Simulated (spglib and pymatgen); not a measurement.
```
LaRh
1.0
    1.98259    -5.74226     0.00000
    1.98259     5.74226     0.00000
    0.00000     0.00000     4.14756
La Rh
2 2
Direct
  0.86136   0.13864   0.75000
  0.13864   0.86136   0.25000
  0.58840   0.41160   0.75000
  0.41160   0.58840   0.25000
```

Task: Compute the reciprocal basis b1, b2, b3 (a_i·b_j = 2π δ_ij).

Result: rows in 1/Å:
```
 1.5846  -0.5471   0.0000
 1.5846   0.5471   0.0000
 0.0000   0.0000   1.5149
```

Zone volume 2.627 Å⁻³.

Task: How many irreducible k-points remain of a Γ-centred 9×9×8 mesh, with time reversal?

Result: 125 of 648.

Structure: Materials Project mp-1002107, relaxed with DFT. (spglib and pymatgen; tolerance 0.01 Å.)
